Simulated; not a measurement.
Convergence test for a (001) slab of YN (parent structure as set up here; 6 atoms in the cell)

```
CELL_PARAMETERS angstrom
      3.62432     0.00000     0.00000
     -1.81216     3.13876     0.00000
      0.00000     0.00000    18.91930
ATOMIC_POSITIONS crystal
  Y  0.71980 0.00000 0.53657
  Y  0.00000 0.71980 0.39028
  Y  0.28020 0.28020 0.68286
  N  0.48890 0.00000 0.31714
  N  0.00000 0.48890 0.60972
  N  0.51110 0.51110 0.46343
```

Computed with PBE (plane waves, PAW).

The starting cell was generated: these elements placed on a structure prototype, without a prior relaxation; it need not be a known phase or ordering of this composition. The slab is cut from that crystal, and its faces are unrelaxed. Spin polarisation is off, though cut faces can carry moments; the slab shows no gap. The two faces of this cut differ, and no dipole correction was used. In the base run, forces exceed 1 eV/Å.

Held fixed: kpoints.mp_grid.grid = 9 9 1; hamiltonian.xc = pbe; hamiltonian.pseudopotentials = {kind: paw}, with the files named one by one; scf.occupations.method = fermi_dirac; scf.occupations.width = 0.0037 Ry.

ΔF is the free energy per atom less that of the last row (61.7 Ry).

The series runs over basis.ecutwfc = 12.5 Ry; 15.4 Ry; 18.4 Ry; 21.7 Ry; 24.6 Ry; 27.9 Ry; 30.9 Ry; 35.6 Ry; 40.1 Ry; 46.3 Ry; 54 Ry; 61.7 Ry.

From which setting on does the largest force stay within 0.02 eV/Å of the last one?

From basis.ecutwfc = 21.7 Ry on; the one before it is off by 0.068 eV/Å. The value it settles on is 4.317 eV/Å at this level of theory and with the other settings as held.

From which setting on does the energy stay within 2 meV/atom of the last one?

From basis.ecutwfc = 35.6 Ry on; the one before it is off by 2.6 meV/atom.

```csv
basis.ecutwfc,ΔF (meV/atom),largest force (eV/Å),plane waves,iterations
12.5 Ry,3927.8,4.914,1085,12
15.4 Ry,1434.9,4.245,1515,14
18.4 Ry,508.7,4.250,1969,14
21.7 Ry,156.5,4.315,2477,14
24.6 Ry,49.0,4.310,3057,14
27.9 Ry,11.4,4.317,3577,14
30.9 Ry,2.6,4.317,4143,14
35.6 Ry,0.36,4.317,5263,14
40.1 Ry,0.26,4.317,6145,14
46.3 Ry,0.11,4.317,7811,14
54 Ry,0.04,4.317,9623,14
61.7 Ry,0.00,4.317,11963,14
```

Keys are those of the program.
